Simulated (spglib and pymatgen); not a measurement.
Space group I-4m2 (No. 119); a = b = 4.2236 Å, c = 10.8530 Å, α = β = γ = 90.00°

```
atom  site  symmetry       x       y       z
----  ----  --------  ------  ------  ------
Sm      2a      -4m2  0.0000  0.0000  0.0000
Ga      2c      -4m2  0.0000  0.5000  0.2500
Ga      4e      2mm.  0.0000  0.0000  0.3883
Ag      2d      -4m2  0.5000  0.0000  0.2500
```

In the conventional cell, repeated periodically, the Ga atom at (0.0000, 0.0000, 0.3883) of the first cell is replaced by Sc; no atom relaxes.

Which space group has the crystal after this change?

Orthorhombic, point group mm2 (order 4, from 8), Pearson symbol oP10. (No energy is implied.) Sites in one of the equivalent settings:

Space group Pmm2 (No. 25); a = 4.224 Å, b = 4.224 Å, c = 10.853 Å, α = 90.00°, β = 90.00°, γ = 90.00°

```csv
atom,site,symmetry,x,y,z
Sm,1a,mm2,0.0000,0.0000,0.0000
Ga,1b,mm2,0.0000,0.5000,0.2500
Ga,1d,mm2,0.5000,0.5000,0.1117
Sc,1a,mm2,0.0000,0.0000,0.3884
Ag,1c,mm2,0.5000,0.0000,0.2500
Sm,1d,mm2,0.5000,0.5000,0.5000
Ga,1c,mm2,0.5000,0.0000,0.7500
Ga,1a,mm2,0.0000,0.0000,0.6117
Ga,1d,mm2,0.5000,0.5000,0.8883
Ag,1b,mm2,0.0000,0.5000,0.7500
```

The structure is the DFT-relaxed one (GGA, GGA+U or r2SCAN) of Materials Project entry mp-1218984. (spglib and pymatgen; tolerance 0.01 Å.)
